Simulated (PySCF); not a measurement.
Gas-phase reaction: 2 N + SiH4 + Si(CH3)4 ⇌ 2 H3SiNH2 + C4H6 (butadiene)

Energies from PySCF, thermal terms from the rigid-rotor harmonic-oscillator model, ideal gas at 1 bar. † marks an energy on the PBE0/def2-TZVP geometry and frequencies; other levels use their own. MP2 and CCSD(T) freeze the core. 6-31G* has spherical d functions here. Open shells (unrestricted): N (multiplicity 4); the rest are closed-shell singlets. B3LYP is the form with VWN-RPA correlation. H3SiNH2: computed as isolated molecules; such fragments, hydroxides, amides, oligomers or adducts are transient or little studied in the gas. MP2 isn't extrapolated to the basis-set limit; its ΔH°(298 K) is -648.9 kJ in def2-SVP and -726.4 kJ in def2-TZVPP. CCSD(T) isn't extrapolated to the basis-set limit. The harmonic model lacks anharmonicity and excited electronic states, which grow with temperature; levels with a mode under 35 cm⁻¹ are left out. Internal rotation in Si(CH3)4, H3SiNH2, C4H6 (butadiene) is treated as a harmonic vibration of one conformer, which makes the entropy rough.

```
level               ΔE electronic, kJ  ΔH°(298 K), kJ  ΔS°(298 K), J/K  ΔG°(1400 K), kJ
------------------  -----------------  --------------  ---------------  ---------------
B3LYP/def2-TZVP†                 -786            -774              -63             -667
CCSD(T)/def2-SVP†                -631            -619              -63             -512
HF/6-31G*                        -205            -189              -62              -84
M06-2X/def2-TZVP†                -754            -742              -63             -635
MP2/def2-TZVPP†                  -739            -726              -63             -619
PBE/def2-TZVP†                   -830            -818              -63             -711
r2SCAN/def2-TZVP†                -726            -714              -63             -607
ωB97M-V/def2-TZVP†               -753            -741              -63             -634
```
ΔH° is lowest at PBE/def2-TZVP† and highest at HF/6-31G*. No reference value is set beside these.
